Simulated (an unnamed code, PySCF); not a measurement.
Reaction (SMILES): C1=CCC1 [cyclobutene] + 5 [H][H] (H2) → 4 C (CH4)
Geometries: B3LYP-D3(BJ)/def2-TZVP minima from the unnamed code, one conformer each, not searched for the lowest.

Property: energy of full hydrogenation (enthalpy at 298 K, with B3LYP-D3(BJ) rigid-rotor harmonic-oscillator terms from PySCF), in kcal/mol. Valence correlation only, unless marked. No spin-orbit coupling. Non-relativistic. CBS marks a two-point X^-3 extrapolation of the correlation energy; Hartree-Fock from the larger set. The bracket is a focal-point correction in the basis named.

From measured enthalpies of formation at 298 K: -108.8 kcal/mol (C1=CCC1 37.5, ATcT 1.112; [H][H] (H2) 0.0, ATcT 1.112; C (CH4) -17.8, ATcT 1.112). It holds spin-orbit effects, and any other conformers, which the calculations lack, and core correlation, which the frozen-core levels lack.

```tsv
level	program	energy of full hydrogenation (kcal/mol)	error against measurement
BLYP-D3(BJ)/def2-TZVPD	unnamed code + dftd3	-105.2	3.6
B97M-V/def2-TZVPD	unnamed code	-117.1	-8.3
BHLYP-D3(BJ)/def2-TZVPD	unnamed code + dftd3	-120.0	-11.2
BHLYP/def2-TZVPD	unnamed code	-122.0	-13.2
r2SCANh/def2-TZVPD	unnamed code	-114.8	-6.0
HSE06-D3(BJ)/def2-TZVPD	unnamed code + dftd3	-114.6	-5.8
RI-MP2/CBS(cc-pVTZ,cc-pVQZ)+[CCSD(T)-MP2]/cc-pVTZ	unnamed code	-110.0	-1.2
```

Nearest to the measured value here: RI-MP2/CBS(cc-pVTZ,cc-pVQZ)+[CCSD(T)-MP2]/cc-pVTZ; farthest: BHLYP/def2-TZVPD.
